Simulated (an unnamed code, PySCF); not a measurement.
System: disilene, Si₂H₄, net charge 0, singlet state. SMILES: [SiH2]=[SiH2]
Coordinates optimised at B3LYP-D3(BJ)/def2-TZVP (unnamed code):
```
Si
H 1 1.4783
H 1 1.4783 2 112.59
Si 1 2.1589 2 119.22 3 -147.00
H 4 1.4783 1 119.22 2 180.00
H 4 1.4783 5 112.59 1 -147.00
```
Charge 0, spin multiplicity 1.

Wanted: vertical electron affinity (to the doublet state of charge -1; a negative value means that the extra electron is unbound and the number depends on the basis; each state is the SCF solution reached for its spin; for the singlet the Hartree-Fock reference is unstable and T1 is 0.018), in eV. Correlated levels leave the core frozen unless marked. Open shells are spin-unrestricted. Spin-orbit coupling is left out. Non-relativistic. Anions need diffuse functions: aug- sets have them; def2-D sets add few. Basis-set limits of correlation are two-point, X^-3; Hartree-Fock from the larger set. [CCSD(T)-MP2]/basis is that difference in the basis named.

| level | program | vertical electron affinity (eV) | minus last row |
|---|---|---|---|
| HF/aug-cc-pV(D+d)Z | unnamed code | -0.01 | -0.39 |
| HF/def2-TZVPPD | unnamed code | -0.06 | -0.44 |
| HF/aug-cc-pV(Q+d)Z | unnamed code | 0.01 | -0.37 |
| HF/def2-QZVPPD | unnamed code | -0.01 | -0.39 |
| RI-HF/aug-cc-pV(T+d)Z | unnamed code | 0.01 | -0.37 |
| SVWN5/def2-TZVPD | unnamed code | 0.50 | 0.12 |
| M06-2X/def2-TZVPD | PySCF | 0.38 | 0.00 |
| wB97X/def2-TZVPD | unnamed code | 0.46 | 0.08 |
| MP2/aug-cc-pV(D+d)Z | unnamed code | 0.26 | -0.12 |
| MP2/def2-SVPD | unnamed code | 0.00 | -0.38 |
| MP2/def2-TZVPPD | unnamed code | 0.22 | -0.16 |
| RI-MP2/aug-cc-pV(T+d)Z | unnamed code | 0.33 | -0.05 |
| RI-MP2/aug-cc-pV(Q+d)Z | unnamed code | 0.35 | -0.03 |
| RI-MP2/def2-QZVPPD | unnamed code | 0.31 | -0.07 |
| SCS-MP2/def2-TZVPPD | unnamed code | 0.12 | -0.26 |
| CCSD/aug-cc-pV(D+d)Z | unnamed code | 0.28 | -0.10 |
| CCSD/def2-TZVPPD | unnamed code | 0.27 | -0.11 |
| CCSD(T)/def2-SVPD | unnamed code | 0.01 | -0.37 |
| CCSD(T)/def2-TZVPPD | unnamed code | 0.27 | -0.11 |
| RI-MP2/CBS(def2-TZVPPD,def2-QZVPPD)+[CCSD(T)-MP2]/def2-SVPD | unnamed code | 0.35 | -0.03 |
| RI-MP2/CBS(def2-TZVPPD,def2-QZVPPD)+[CCSD(T)-MP2]/def2-TZVPPD | unnamed code | 0.38 | 0.00 |
